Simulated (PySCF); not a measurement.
Gas-phase reaction: 2 HOF ⇌ 2 FO + H2

Energies from PySCF, thermal terms from the rigid-rotor harmonic-oscillator model, ideal gas at 1 bar. Table values come from the NASA 1993 polynomials. † marks an energy on the PBE0/def2-TZVP geometry and frequencies; other levels use their own. MP2 and CCSD(T) freeze the core. Open shells (unrestricted): FO (multiplicity 2); the rest are closed-shell singlets. Spin-orbit splitting is ignored; it lowers the true energy and changes the entropy of FO. MP2 isn't extrapolated to the basis-set limit. CCSD(T) isn't extrapolated to the basis-set limit. The table's entry may be an old estimate for HOF, FO (not checked at source).

```csv
level,"ΔH°(298 K), kJ"
table,414.2
BLYP/def2-TZVP†,[?]
CCSD(T)/def2-TZVPP†,[?]
MP2/def2-TZVPP†,439.2
PBE/def2-SVP,354.4
PBE/def2-TZVP†,[?]
PBE0/def2-QZVP†,[?]
PBE0/def2-TZVP,359.6
ωB97M-V/def2-TZVP†,374.7
ωB97X-V/def2-TZVP†,358.5
```

Task: Fill in the missing entries.

Result: 
- BLYP/def2-TZVP†, ΔH°(298 K), kJ: 339.2
- CCSD(T)/def2-TZVPP†, ΔH°(298 K), kJ: 384.6
- PBE/def2-TZVP†, ΔH°(298 K), kJ: 360.1
- PBE0/def2-QZVP†, ΔH°(298 K), kJ: 370.5
